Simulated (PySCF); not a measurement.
Gas-phase reaction: InH₂Cl + HCl ⇌ InH₃ + 2 Cl

Method: PySCF energies plus ideal-gas RRHO corrections (1 bar). † marks an energy on the PBE0/def2-TZVP geometry and frequencies. CCSD(T) freezes the core. Open shells (unrestricted): Cl (multiplicity 2, electronic degeneracy 6); the rest are closed-shell singlets. Spin-orbit splitting is ignored; it lowers the true energy and changes the entropy of Cl. In: scalar-relativistic def2 core potential, no spin-orbit coupling. InH₂Cl, InH₃: computed as isolated molecules; such fragments, hydroxides, amides, oligomers or adducts are transient or little studied in the gas. CCSD(T) isn't extrapolated to the basis-set limit; its ΔH°(298 K) is 490.0 kJ in def2-SVP and 526.0 kJ in def2-TZVPP. The harmonic model lacks anharmonicity and excited electronic states, which grow with temperature; levels with a mode under 35 cm⁻¹ are left out.

ΔH° and ΔS° at 298 K: BLYP/def2-TZVP† 519 kJ, 103 J/K; CCSD(T)/def2-SVP† 490 kJ, 103 J/K; HF/def2-TZVP† 396 kJ, 103 J/K.

**Question.** With the heat capacities included, give log10 K (1 bar) at 500, 1000, 1600, 2000, 2500 K from BLYP/def2-TZVP†, CCSD(T)/def2-SVP†, HF/def2-TZVP†.

**Answer.** 
| T (K) | BLYP/def2-TZVP† | CCSD(T)/def2-SVP† | HF/def2-TZVP† |
|---|---|---|---|
| 500 | -48.8 | -45.8 | -36.0 |
| 1000 | -21.6 | -20.1 | -15.2 |
| 1600 | -11.4 | -10.4 | -7.3 |
| 2000 | -7.9 | -7.2 | -4.7 |
| 2500 | -5.1 | -4.5 | -2.6 |
